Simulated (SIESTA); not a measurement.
# SIESTA run on BaCuSF (P1, 8 atoms in the cell): self-consistent single point

Method of the run: LDA PW92, numerical atomic orbitals DZP, PseudoDojo LDA standard norm-conserving potentials (rewritten from UPF to PSML) (SIESTA).

Input as run:

```
# files in the folder: Ba.psml Cu.psml S.psml F.psml (PseudoDojo LDA standard)
SystemName  BaCuSF
SystemLabel siesta

NumberOfAtoms                8
NumberOfSpecies              4
%block ChemicalSpeciesLabel
  1 56 Ba
  2 29 Cu
  3 16 S
  4 9 F
%endblock ChemicalSpeciesLabel
LatticeConstant              1.0 Bohr
%block LatticeVectors
     7.804436614    0.000000000    0.000000000
     0.000000000    7.804436614    0.000000000
     0.000000000    0.000000000   17.208734262
%endblock LatticeVectors
AtomicCoordinatesFormat      Bohr
%block AtomicCoordinatesAndAtomicSpecies
     0.021524636    3.915103432   14.102024257  1
     3.896193282   -0.034316108    3.105643064  1
     3.895646971    3.877759203    8.638939478  2
    -0.018722843   -0.027705750    8.569708740  2
    -0.029001286    3.922455211    6.145875728  3
     3.908110657    0.034971680   11.085660107  3
     3.909835437    3.887897166    0.001239029  4
     0.025278570    0.032700589   -0.022904825  4
%endblock AtomicCoordinatesAndAtomicSpecies

XC.functional                LDA
XC.authors                   PW92
PAO.BasisSize                DZP
PAO.EnergyShift              0.005 Ry
MeshCutoff                   300 Ry
%block kgrid.MonkhorstPack
    5   0   0  0.0
    0   5   0  0.0
    0   0   2  0.0
%endblock kgrid.MonkhorstPack
OccupationFunction           FD
ElectronicTemperature        10 K

MaxSCFIterations             150
SCF.Mixer.Method             Pulay
SCF.Mixer.Weight             0.1
SCF.Mixer.History            6
SCF.DM.Tolerance             1.0E-04
Diag.ParallelOverK           true
WriteForces                  true
```

Output, abridged:

```
reinit: Reading from file input.fdf

reinit: System Name: BaCuSF
reinit: System Label: siesta

coor:   Atomic-coordinates input format  =     Cartesian coordinates
coor:                                            (in Bohr units)

siesta: Atomic coordinates (Bohr) and species
siesta:      0.02152   3.91510  14.10202  1        1
siesta:      3.89619  -0.03432   3.10564  1        2
siesta:      3.89565   3.87776   8.63894  2        3
siesta:     -0.01872  -0.02771   8.56971  2        4
siesta:     -0.02900   3.92246   6.14588  3        5
siesta:      3.90811   0.03497  11.08566  3        6
siesta:      3.90984   3.88790   0.00124  4        7
siesta:      0.02528   0.03270  -0.02290  4        8

siesta: System type = bulk

initatomlists: Number of atoms, orbitals, and projectors:      8   108   134

siesta: ******************** Simulation parameters ****************************
redata: Spin configuration                          = none
redata: Time-Reversal Symmetry                      = T
redata: Number of Atomic Species                    =        4
redata: Mesh Cutoff                                 =   300.0000 Ry
redata: Net charge of the system                    =     0.0000 |e|
redata: Min. number of SCF Iter                     =        0
redata: Max. number of SCF Iter                     =      150
redata: SCF convergence failure will abort job
redata: SCF mix quantity                            = Hamiltonian
redata: Mix DM or H after convergence               =   F
redata: Recompute H after scf cycle                 =   F
redata: Mix DM in first SCF step                    =   T
redata: No kicks to SCF
redata: DM Mixing Weight for Kicks                  =     0.5000
redata: Require Harris convergence for SCF          =   F
redata: Harris energy tolerance for SCF             =     0.000100 eV
redata: Require DM convergence for SCF              =   T
   [... lines left out ...]
diag: Parallel distribution                         =     1 x     1
diag: Used triangular part                          = Lower
diag: Absolute tolerance                            =  0.100E-15
diag: Orthogonalization factor                      =  0.100E-05
diag: Memory factor                                 =  1.0000

superc: Internal auxiliary supercell:     5 x     5 x     3  =      75
superc: Number of atoms, orbitals, and projectors:    600   8100  10050

                        Single-point calculation

superc: Internal auxiliary supercell:     5 x     5 x     3  =      75
superc: Number of atoms, orbitals, and projectors:    600   8100  10050

outcell: Unit cell vectors (Ang):
        4.129930    0.000000    0.000000
        0.000000    4.129930    0.000000
        0.000000    0.000000    9.106470

outcell: Cell vector modules (Ang)   :    4.129930    4.129930    9.106470
outcell: Cell angles (23,13,12) (deg):     90.0000     90.0000     90.0000
outcell: Cell volume (Ang**3)        :    155.3229
new_DM -- step:     1
Initializing Density Matrix...

Attempting to read DM from file... Failed...
DM filled with atomic data:

InitMesh: MESH = 48 x 48 x 96 = 221184
InitMesh: Mesh cutoff (required, used) =   300.000   307.146 Ry

stepf: Fermi-Dirac step function
        iscf     Eharris(eV)        E_KS(eV)     FreeEng(eV)     dDmax    Ef(eV) dHmax(eV)
   scf:    1   -12982.670241   -13524.714760   -13524.714869  7.617428 -0.455521 89.844206
   scf:    2   -13801.522232   -13782.450516   -13782.450516  7.281093 -5.269882  3.402364
   scf:    3   -13784.088336   -13783.310581   -13783.310581  0.069598 -5.312132  2.600200
   scf:    4   -13784.553322   -13784.381760   -13784.381760  0.311364 -4.052378  1.324732
   scf:    5   -13784.406328   -13784.441827   -13784.441827  0.059060 -4.293086  0.680779
   scf:    6   -13784.453225   -13784.451543   -13784.451543  0.046489 -4.399429  0.447078
   [... 3 lines left out ...]
   scf:   10   -13784.461895   -13784.461893   -13784.461893  0.001438 -4.371149  0.005063
   scf:   11   -13784.461896   -13784.461895   -13784.461895  0.000150 -4.370803  0.002254
   scf:   12   -13784.461895   -13784.461895   -13784.461895  0.000105 -4.370025  0.000925
   scf:   13   -13784.461895   -13784.461895   -13784.461895  0.000109 -4.369672  0.000429
   scf:   14   -13784.461895   -13784.461895   -13784.461895  0.000022 -4.369628  0.000352
SCF Convergence by DM+H criterion
max |DM_out - DM_in|         :     0.0000224925
max |H_out - H_in|      (eV) :     0.0003519239
SCF cycle converged after 14 iterations

Using DM_out to compute the final energy and forces

siesta: E_KS(eV) =           -13784.4619

siesta: E_KS - E_eggbox =    -13784.4619

siesta: Atomic forces (eV/Ang):
     1   -0.037345    0.014901    0.038065
     2    0.021490    0.091565   -0.081603
     3   -0.017816    0.028830   -0.052067
     4    0.024452    0.029751    0.074929
     5    0.058049   -0.057640    0.176894
     6   -0.022873   -0.057824   -0.230449
     7    0.021579    0.023468    0.014375
     8   -0.047928   -0.072969    0.056768
   Tot   -0.000393    0.000081   -0.003088
   Max    0.230449
   Res    0.075430    sqrt( Sum f_i^2 / 3N )
   Max    0.230449    constrained

Stress tensor Voigt[x,y,z,yz,xz,xy] (kbar):       45.08       45.53       60.96        0.09       -0.10        0.10
(Free)E + p*V (eV/cell)   -13789.3601
Target enthalpy (eV/cell)   -13784.4619

siesta: Program's energy decomposition (eV):
siesta: Ebs     =     -2243.230643
siesta: Eions   =     18405.778321
siesta: Ena     =      2118.321113
siesta: Ekin    =      6196.162142
siesta: Enl     =     -1684.891797
siesta: Eso     =         0.000000
siesta: Edftu   =         0.000000
siesta: DEna    =        70.599725
siesta: DUscf   =         4.406921
siesta: DUext   =         0.000000
siesta: Ex      =     -1901.301871
siesta: Ec      =      -181.979807
siesta: Exc     =     -2083.281678
siesta: Eharris =    -13784.461895
siesta: Etot    =    -13784.461895
siesta: FreeEng =    -13784.461895

siesta: Atomic forces (eV/Ang):
siesta:      1   -0.037345    0.014901    0.038065
siesta:      2    0.021490    0.091565   -0.081603
siesta:      3   -0.017816    0.028830   -0.052067
siesta:      4    0.024452    0.029751    0.074929
siesta:      5    0.058049   -0.057640    0.176894
siesta:      6   -0.022873   -0.057824   -0.230449
siesta:      7    0.021579    0.023468    0.014375
siesta:      8   -0.047928   -0.072969    0.056768
siesta: ----------------------------------------
siesta:    Tot   -0.000393    0.000081   -0.003088

siesta: Stress tensor (static) (eV/Ang**3):
siesta:     0.028137    0.000063   -0.000061
siesta:     0.000063    0.028418    0.000058
siesta:    -0.000061    0.000058    0.038051

siesta: Cell volume =        155.322883 Ang**3

siesta: Pressure (static):
siesta:                Solid            Molecule  Units
siesta:          -0.00034346         -0.00033183  Ry/Bohr**3
siesta:          -0.03153542         -0.03046731  eV/Ang**3
siesta:         -50.52531102        -48.81401475  kBar
```

The run converged in 14 iterations.

The starting cell comes from a database of computed structures (which also holds hypothetical and non-ambient phases and stackings), without a prior relaxation at this level. Its atoms were displaced at random from the sites of space group no. 129. Values carry the incompleteness of an atom-centred basis. With a pressure of about -5 GPa the cell is away from its equilibrium volume at this level.

Cost on one core of a shared machine: roughly 60 s.
